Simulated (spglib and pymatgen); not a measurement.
An unreduced description of a crystal follows.

```xyz
6
Lattice="-6.7883 7.9718 4.3034 2.2499 4.8739 -1.7682 -5.5312 -0.3051 1.1537" Properties=species:S:1:pos:R:3 pbc="T T T"
Pt    -6.2256     7.4828     1.7823
Pt    -7.3505     5.0459     2.6664
Tl    -5.8721     2.5321     2.1348
Tl    -3.1612     0.6753     0.4661
Tl    -3.6266     3.8816    -0.3208
Tl    -7.7040     9.9966     2.3139
```

### Question
What is the symmetry of this crystal? Give space group, standard cell and sites.

### Answer
Tetragonal, point group 4/mmm, Pearson symbol tI12; the primitive cell holds 6 atoms. Sites, in one of the equivalent choices of origin:

Space group I4/mcm (No. 140); a = b = 6.933 Å, c = 5.652 Å, α = β = γ = 90.00°

```
atom  site  symmetry       x       y       z
----  ----  --------  ------  ------  ------
Tl      8h      m.2m  0.3402  0.1598  0.0000
Pt      4a       422  0.0000  0.0000  0.2500
```

The structure is the DFT-relaxed one (GGA, GGA+U or r2SCAN) of Materials Project entry mp-571160. By spglib and pymatgen, symprec 0.01 Å.
